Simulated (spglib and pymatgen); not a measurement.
A powder of Ca5Si3 is tetragonal.

Simulated powder pattern, Cu Kα, λ = 1.54184 Å (kinematic, ideal powder, no thermal factors, no anomalous dispersion; the 18 strongest lines at most, above 1 %, up to 2θ = 90°):

```csv
2θ (°),I/Imax (%)
11.98,14
26.73,12
29.27,14
31.84,100
33.10,24
33.72,73
36.49,11
37.15,44
40.32,15
43.05,10
49.34,11
49.49,16
52.69,15
56.79,18
63.34,13
67.15,13
67.34,14
76.13,7.9
```

Task: Assign Miller indices and find the cell.

Result: Centring I, a = 7.6538 Å, b = 7.6538 Å, c = 14.7756 Å, α = 90.00°, β = 90.00°, γ = 90.00°. Lines: 11.98° (002), 26.73° (211), 29.27° (114), 31.84° (213), 33.10° (220), 33.72° (204), 36.49° (006), 37.15° (310), 40.32° (215), 43.05° (321), 49.34° (008), 49.49° (411), 52.69° (413), 56.79° (334), 63.34° (318), 67.15° (417), 67.34° (514), 76.13° (2 1 11). The structure behind the pattern has space group I4/mcm (No. 140); the lines alone need not fix it.

The structure is the DFT-relaxed one (GGA, GGA+U or r2SCAN) of Materials Project entry mp-793. Worked out with spglib and pymatgen to 0.01 Å.
